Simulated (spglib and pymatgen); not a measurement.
The cell below is in an arbitrary setting: basis, origin, orientation and order of atoms are not standard.

```xyz
22
Lattice="0.0000 4.6431 13.9537 0.0000 4.6431 -6.9769 -4.0210 2.3215 6.9769" Properties=species:S:1:pos:R:3 pbc="T T T"
Al    -0.3625     6.0626     9.8516
Al    -2.0932     7.9887     8.6090
Al    -1.9717     6.1328    15.5859
Al    -2.8370     4.6339     5.1206
Al    -0.4841     6.1328     5.1205
Al    -1.2279     4.7041     7.4861
Al    -3.6397     7.0958     6.3632
Al    -1.2279     4.7041    -2.9792
Al    -0.4841     7.9185     2.8748
Al    -3.6397     6.9554     1.6321
Al    -1.9717     7.9185    13.3400
Al    -2.8370     4.7743     9.8516
Al    -0.3625     3.3456     5.1206
Al    -2.0932     6.0626    -0.6137
Au    -3.8374     4.7041     7.4861
Au    -2.6394     7.0256     3.9976
Au    -3.9441     9.2856    14.4629
Au    -2.5326     7.0872    10.9745
Au    -3.9441     9.4088     7.4862
Au    -2.5326     2.3210     3.9977
Dy    -1.2279     4.7041    12.7187
Dy    -1.2279     4.7041     2.2535
```

**Question.** What is the symmetry of this crystal? Give space group, standard cell and sites.

**Answer.** Trigonal, point group -3m, Pearson symbol hR22; the primitive cell holds 22 atoms. Sites, in one of the equivalent choices of origin:

Space group R-3c, hexagonal axes (No. 167); a = b = 8.042 Å, c = 20.931 Å, α = β = 90.00°, γ = 120.00°

| atom | site | symmetry | x | y | z |
|---|---|---|---|---|---|
| Dy | 6b | -3. | 0.0000 | 0.0000 | 0.0000 |
| Al | 36f | 1 | 0.1951 | 0.2051 | 0.1370 |
| Al | 6a | 32 | 0.0000 | 0.0000 | 0.2500 |
| Au | 18e | .2 | 0.3245 | 0.3245 | 0.2500 |

Coordinates from mp-16623 of the Materials Project (computed, not measured). Worked out with spglib and pymatgen to 0.01 Å.
